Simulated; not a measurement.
Bond stretch in NB, triplet.

ROHF/cc-pVDZ; UHF/cc-pVDZ; UMP2 = unnamed code with MP2 on UHF/cc-pVDZ, frozen core; CASSCF(8,8)/cc-pVDZ; MRCISD+Q = FIC MRCISD+Q on CASSCF(8,8)/cc-pVDZ, frozen core; NEVPT2 = SC NEVPT2 on CASSCF(8,8)/cc-pVDZ, frozen core run with an electronic-structure code; NEVPT4(SD) = FIC NEVPT4(SD) on CASSCF(8,8)/cc-pVDZ, frozen core; UKS-PBE0 = unrestricted PBE0/cc-pVDZ; UKS-B3LYP = unrestricted B3LYP/cc-pVDZ; UKS-PBE = unrestricted PBE/cc-pVDZ; FCI = full CI/cc-pVDZ, frozen core.

All curves are set to zero at 1.35 Å and compared with full CI in the same basis at 1.35, 1.42, 1.48, 1.53, 1.56, 1.61, 1.66 Å.

Task: Which method stays most parallel to full CI over these points, and which least?

Result: NEVPT4(SD) has the smallest spread and UMP2 the largest. In order (kcal/mol): NEVPT4(SD) 0.09, MRCISD+Q 0.13, NEVPT2 0.52, CASSCF(8,8) 3.58, UKS-PBE 3.60, UKS-B3LYP 5.83, UKS-PBE0 7.48, UHF 15.09, ROHF 15.15, UMP2 24.71.

Errors against full CI at some of the points (kcal/mol):

| method | 1.66 Å |
|---|---|
| NEVPT4(SD) | 0.0 |
| MRCISD+Q | 0.1 |
| NEVPT2 | 0.5 |
| CASSCF(8,8) | 3.6 |
| UKS-PBE | 3.6 |
| UKS-B3LYP | 5.7 |
| UKS-PBE0 | 6.7 |
| UHF | -13.0 |
| ROHF | -9.4 |
| UMP2 | 11.1 |

The scan ran from 1.11 to 5.22 Å; beyond the distances shown full CI changes its symmetry label. The unrestricted determinant behind UHF, UMP2 is spin-contaminated at 1.42 to 1.66 Å (<S²> up to 2.3, against 2.00 for a pure triplet). The unrestricted determinant behind UKS-PBE0 is spin-contaminated at 1.66 Å (<S²> up to 2.1, against 2.00 for a pure triplet).
